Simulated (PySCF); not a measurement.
Gas-phase reaction: 2 (CH₃)₃Si + C₂H₆ = 2 H₂CSiH₂ + 2 C₃H₈

Method: PySCF energies plus ideal-gas RRHO corrections (1 bar). † marks an energy on the PBE0/def2-TZVP geometry and frequencies; other levels use their own. 6-31G* has spherical d functions here. Open shells (unrestricted): (CH₃)₃Si (multiplicity 2); the rest are closed-shell singlets. B3LYP is the form with VWN-RPA correlation. (CH₃)₃Si, H₂CSiH₂: computed as isolated molecules; such fragments, hydroxides, amides, oligomers or adducts are transient or little studied in the gas. The harmonic model lacks anharmonicity and excited electronic states, which grow with temperature; levels with a mode under 35 cm⁻¹ are left out. Internal rotation in (CH₃)₃Si, C₂H₆, C₃H₈ is treated as a harmonic vibration of one conformer, which makes the entropy rough.

ΔH° and ΔS° at 298 K: B3LYP/6-31G* 189 kJ, 123 J/K; HF/6-31G* 277 kJ, 125 J/K; M06-2X/def2-TZVP† 236 kJ, 124 J/K.

### Question
With the heat capacities included, give log10 K (1 bar) at 500, 1200, 1400, 1800, 2000 K from B3LYP/6-31G*, HF/6-31G*, M06-2X/def2-TZVP†.

### Answer
| T (K) | B3LYP/6-31G* | HF/6-31G* | M06-2X/def2-TZVP† |
|---|---|---|---|
| 500 | -13.5 | -22.5 | -18.3 |
| 1200 | -2.4 | -6.1 | -4.4 |
| 1400 | -1.3 | -4.5 | -3.0 |
| 1800 | 0.2 | -2.4 | -1.2 |
| 2000 | 0.6 | -1.6 | -0.6 |
